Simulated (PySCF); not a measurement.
Gas-phase reaction: AlH + 5 NH = AlH3.NH3 + 4 N

Computed with PySCF (xtb for GFN2) and rigid-rotor harmonic-oscillator thermochemistry at 1 bar. † marks an energy on the PBE0/def2-TZVP geometry and frequencies; other levels use their own. CCSD(T) freezes the core. 6-31G* has spherical d functions here. Open shells (unrestricted): NH (multiplicity 3), N (multiplicity 4); the rest are closed-shell singlets. GFN2 has no spin-polarisation term. B3LYP is the form with VWN-RPA correlation. Adducts (AlH3.NH3) have no counterpoise correction, and HF, PBE, BLYP, B3LYP and PBE0 lack dispersion. AlH3.NH3: computed as isolated molecules; such fragments, hydroxides, amides, oligomers or adducts are transient or little studied in the gas. CCSD(T) isn't extrapolated to the basis-set limit; its ΔH°(298 K) is -269.5 kJ in def2-SVP and -214.3 kJ in def2-TZVPP. The harmonic model lacks anharmonicity and excited electronic states, which grow with temperature; levels with a mode under 35 cm⁻¹ are left out.

ΔH° and ΔS° at 298 K: B3LYP/6-31G* -131 kJ, -211 J/K; B3LYP/def2-TZVP† -91 kJ, -210 J/K; CCSD(T)/def2-SVP† -270 kJ, -210 J/K; GFN2-xTB 60 kJ, -198 J/K; HF/def2-TZVP† -339 kJ, -210 J/K; M06-2X/def2-TZVP† -170 kJ, -210 J/K.

Task: With the heat capacities included, give log10 K (1 bar) at 600, 1000, 1400, 1600, 2500 K from B3LYP/6-31G*, B3LYP/def2-TZVP†, CCSD(T)/def2-SVP†, GFN2-xTB, HF/def2-TZVP†, M06-2X/def2-TZVP†.

Result: 
| T (K) | B3LYP/6-31G* | B3LYP/def2-TZVP† | CCSD(T)/def2-SVP† | GFN2-xTB | HF/def2-TZVP† | M06-2X/def2-TZVP† |
|---|---|---|---|---|---|---|
| 600 | 0.3 | -3.1 | 12.5 | -15.5 | 18.5 | 3.8 |
| 1000 | -4.1 | -6.1 | 3.3 | -13.1 | 6.9 | -1.9 |
| 1400 | -5.7 | -7.2 | -0.5 | -11.9 | 2.1 | -4.2 |
| 1600 | -6.2 | -7.4 | -1.6 | -11.5 | 0.7 | -4.9 |
| 2500 | -7.2 | -7.9 | -4.2 | -10.1 | -2.7 | -6.3 |
